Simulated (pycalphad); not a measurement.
CALPHAD calculation (pycalphad, COST 507 light-alloy database (1999)), 1 atm. No gas phase is included, though pure Ti would boil below 3850 K. The data set is of 1999 and partly superseded. Kinetics are ignored, which matters at the lower temperatures.

## W-2.3Ti (at.%): equilibrium cooling sequence

| T (K) | phases above | phases below |
|---|---|---|
| 3659.5 | liquid | bcc + liquid |
| 3565.0 | bcc + liquid | bcc |

Changes were sought between steps of 75 K, so a narrower field can be missed.
